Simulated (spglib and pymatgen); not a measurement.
# CrP₈W₃ in Cm

Space group Cm (No. 8); a = 8.452 Å, b = 3.153 Å, c = 13.001 Å, α = 90.00°, β = 95.32°, γ = 90.00°

```json
[
 {"atom": "Cr", "site": "2a", "symmetry": "m", "x": "0.4458", "y": "0.0000", "z": "0.6036"},
 {"atom": "P", "site": "2a", "symmetry": "m", "x": "0.1499", "y": "0.0000", "z": "0.5542"},
 {"atom": "P", "site": "2a", "symmetry": "m", "x": "0.1506", "y": "0.5000", "z": "0.0494"},
 {"atom": "P", "site": "2a", "symmetry": "m", "x": "0.3483", "y": "0.0000", "z": "0.9463"},
 {"atom": "P", "site": "2a", "symmetry": "m", "x": "0.3504", "y": "0.5000", "z": "0.4584"},
 {"atom": "P", "site": "2a", "symmetry": "m", "x": "0.3774", "y": "0.5000", "z": "0.7289"},
 {"atom": "P", "site": "2a", "symmetry": "m", "x": "0.3761", "y": "0.0000", "z": "0.2403"},
 {"atom": "P", "site": "2a", "symmetry": "m", "x": "0.1213", "y": "0.5000", "z": "0.7547"},
 {"atom": "P", "site": "2a", "symmetry": "m", "x": "0.1252", "y": "0.0000", "z": "0.2654"},
 {"atom": "W", "site": "2a", "symmetry": "m", "x": "0.4452", "y": "0.5000", "z": "0.1036"},
 {"atom": "W", "site": "2a", "symmetry": "m", "x": "0.0540", "y": "0.0000", "z": "0.8929"},
 {"atom": "W", "site": "2a", "symmetry": "m", "x": "0.0559", "y": "0.5000", "z": "0.4024"}
]
```

### Question
Do the factor-group analysis of the Γ-point phonons.

### Answer
Point group m, 12 atoms in the primitive cell, 36 modes. Γ = 24A' + 12A''. Acoustic: 2A' + A''. IR active: 22A' + 11A''. Raman active: 22A' + 11A''. Silent: none. (Labels as in phonopy's character tables, standard setting.)

Coordinates from mp-1226193 of the Materials Project (computed, not measured). (spglib and pymatgen; tolerance 0.01 Å.)
